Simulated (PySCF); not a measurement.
Gas-phase reaction: 2 TiCl3OH = TiCl4.H2O + TiOCl2

Computed with PySCF and rigid-rotor harmonic-oscillator thermochemistry at 1 bar. † marks an energy on the PBE0/def2-TZVP geometry and frequencies; other levels use their own. MP2 and CCSD(T) freeze the core. All species are closed-shell singlets. Adducts (TiCl4.H2O) have no counterpoise correction, and HF, PBE, BLYP, B3LYP and PBE0 lack dispersion. TiCl3OH, TiCl4.H2O: computed as isolated molecules; such fragments, hydroxides, amides, oligomers or adducts are transient or little studied in the gas. MP2 isn't extrapolated to the basis-set limit. CCSD(T) isn't extrapolated to the basis-set limit. Warning, large T1 diagnostic: TiCl3OH, TiCl4.H2O, TiOCl2 (CCSD(T)/def2-SVP†).

```tsv
level	ΔH°(298 K), kJ
CCSD(T)/def2-SVP†	[?]
HF/def2-TZVP†	229
MP2/def2-SVP†	100
MP2/def2-TZVPP†	[?]
PBE0/def2-QZVP†	190
PBE0/def2-TZVP	[?]
ωB97M-V/def2-TZVP†	184
```

Some entries are withheld; supply them.


- CCSD(T)/def2-SVP†, ΔH°(298 K), kJ: 149
- MP2/def2-TZVPP†, ΔH°(298 K), kJ: 112
- PBE0/def2-TZVP, ΔH°(298 K), kJ: 191
